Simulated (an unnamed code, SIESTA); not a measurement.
A SIESTA input for a self-consistent single point of RuPt (P1, 2 atoms in the cell) (DFT, GGA PBEsol with spin-orbit coupling, numerical atomic orbitals DZP, PseudoDojo PBEsol fully relativistic norm-conserving potentials (rewritten from UPF to PSML)):

```
# files in the folder: Ru.psml Pt.psml (PseudoDojo PBEsol fully relativistic)
SystemName  RuPt
SystemLabel rupt

NumberOfAtoms                2
NumberOfSpecies              2
%block ChemicalSpeciesLabel
  1 44 Ru
  2 78 Pt
%endblock ChemicalSpeciesLabel
LatticeConstant              1.0 Bohr
%block LatticeVectors
     5.189811548    0.000000000    0.000000000
     0.000000000    5.189811548    0.000000000
     0.000000000    0.000000000    7.398032114
%endblock LatticeVectors
AtomicCoordinatesFormat      ScaledCartesian
%block AtomicCoordinatesAndAtomicSpecies
    -0.108669464    0.011858719    0.015114180  1
     2.703575238    2.583047055    3.683901877  2
%endblock AtomicCoordinatesAndAtomicSpecies

XC.functional                GGA
XC.authors                   PBEsol
PAO.BasisSize                DZP
PAO.EnergyShift              0.005 Ry
MeshCutoff                   300 Ry
%block kgrid.MonkhorstPack
    9   0   0  0.0
    0   9   0  0.0
    0   0   6  0.0
%endblock kgrid.MonkhorstPack
OccupationFunction           FD
ElectronicTemperature        0.1 eV
Spin                         spin-orbit
%block DM.InitSpin
  1 0.00 0.00 0.00
  2 0.00 0.00 0.00
%endblock DM.InitSpin

MaxSCFIterations             150
SCF.Mixer.Method             Pulay
SCF.Mixer.Weight             0.1
SCF.Mixer.History            8
SCF.DM.Tolerance             1.0E-04
Diag.ParallelOverK           true
WriteForces                  true
```

Q: Translate this input to the unnamed code.

A: One input that does it (others would too):

Input for the unnamed code:
```yaml
# RuPt
crystal:
  lattice:
    - [2.74633000, 0.00000000, 0.00000000]
    - [0.00000000, 2.74633000, 0.00000000]
    - [0.00000000, 0.00000000, 3.91487000]
  atoms:
    - { symbol: Ru, position: [-0.02093900, 0.00228500, 0.00204300] }
    - { symbol: Pt, position: [0.52093900, 0.49771500, 0.49795700] }
kpoints:
  mp_grid: { grid: [9, 9, 6] }
hamiltonian:
  xc: pbesol
  pseudopotentials: { paw: { folder: ./paw }, kind: paw_fr }
magnetization:
  noncollinear: true
  spin_orbit: true
scf:
  occupations: { method: fermi_dirac, width: 0.1 eV }
output:
  forces: true
  eigenvalues: true
  stress: true
```

Basis, cutoffs, solver keys and any potentials are the target program's own. This input uses DFT, PBEsol with spin-orbit coupling, plane waves, PAW files made with PBE.

The starting cell comes from a database of computed structures (which also holds hypothetical and non-ambient phases and stackings), without a prior relaxation at this level. Its atoms were displaced at random from the sites of space group no. 123.
